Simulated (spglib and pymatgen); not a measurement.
Film: TlF, P4/nmm, origin choice 1 (No. 129), a = b = 3.6889 Å, c = 6.2236 Å, α = β = γ = 90.00°.

Substrate: Ge, Fd-3m, origin choice 1 (No. 227), a = b = c = 5.6749 Å, α = β = γ = 90.00°; face (001).

### Question
Find a small coincidence cell for low-index faces of TlF on Ge (001), and its misfit.

### Answer
One answer among several that fit: lattice matching after Zur and McGill, cells up to 250 Å², about 3 % in length and 1 % in angle, strain as put on the film; geometry alone, chemistry at the interface ignored.

```
film face  film meshes  substrate meshes  area (Å²)  side 1 (Å)  side 2 (Å)  angle (°)  strain 1 (%)  strain 2 (%)
---------  -----------  ----------------  ---------  ----------  ----------  ---------  ------------  ------------
(001)                5                 4       64.4        8.03        8.03       90.0          -2.7          -2.7
(100)               10                15      241.5       12.69       20.06       71.6          +1.9          +3.1
(110)                6                12      193.2        8.03       24.41       80.5          -1.2          +0.5
(101)                5                 8      128.8        8.03       16.05       90.0          -1.2          -2.3
```

Ge: Coordinates from mp-32 of the Materials Project (computed, not measured).

Structure: Materials Project mp-557835, relaxed with DFT. Worked out with spglib and pymatgen to 0.01 Å.
